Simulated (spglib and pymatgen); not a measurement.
```cif
data_Mo6Sn12
_chemical_formula_sum 'Sn12 Mo6'
_space_group_name_H-M_alt 'P6222'
_space_group_IT_number 180
_space_group_name_Hall 'P 62 2 (0 0 4)'
_cell_length_a 5.51722
_cell_length_b 5.51722
_cell_length_c 14.24826
_cell_angle_alpha 90.000
_cell_angle_beta 90.000
_cell_angle_gamma 120.000
loop_
_atom_site_label
_atom_site_type_symbol
_atom_site_symmetry_multiplicity
_atom_site_Wyckoff_symbol
_atom_site_fract_x
_atom_site_fract_y
_atom_site_fract_z
_atom_site_occupancy
Sn1 Sn 6 f 0.50000 0.50000 0.73017 1
Sn2 Sn 6 j 0.33476 0.16738 0.16667 1
Mo1 Mo 3 a 0.00000 0.00000 0.00000 1
Mo2 Mo 3 c 0.50000 0.00000 0.00000 1
```

Task: Decompose the zone-centre vibrations into irreducible representations and say which are IR or Raman active.

Result: Point group 622, 18 atoms in the primitive cell, 54 modes. Γ = 2A1 + 5A2 + 6B1 + 5B2 + 11E1 + 7E2. Acoustic: A2 + E1. IR active: 4A2 + 10E1. Raman active: 2A1 + 10E1 + 7E2. Silent: 6B1 + 5B2. (Labels as in phonopy's character tables, standard setting.)…

Structure: Materials Project mp-30047, relaxed with DFT. By spglib and pymatgen, symprec 0.01 Å.
